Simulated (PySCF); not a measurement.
Gas-phase reaction: GaF + H → GaH + F

Method: PySCF energies plus ideal-gas RRHO corrections (1 bar). † marks an energy on the PBE0/def2-TZVP geometry and frequencies. MP2 and CCSD(T) freeze the core. Open shells (unrestricted): H (multiplicity 2), F (multiplicity 2); the rest are closed-shell singlets. Spin-orbit splitting is ignored; it lowers the true energy and changes the entropy of F. Ga: all electrons, no relativistic terms. GaH: computed as isolated molecules; such fragments, hydroxides, amides, oligomers or adducts are transient or little studied in the gas. MP2 isn't extrapolated to the basis-set limit. CCSD(T) isn't extrapolated to the basis-set limit.

MP2/def2-SVP† gives ΔH°(298 K) = 327 kJ.

Task: What do r2SCAN/def2-TZVP†, LDA/def2-TZVP†, CCSD(T)/def2-SVP† give?

Result: r2SCAN/def2-TZVP†: 314 kJ; LDA/def2-TZVP†: 381 kJ; CCSD(T)/def2-SVP†: 283 kJ. For scale, ΔH°(298 K) is 327 kJ at this level, 305 kJ at ωB97M-V/def2-TZVP†, and runs from 207 to 381 kJ over the 20 levels computed.
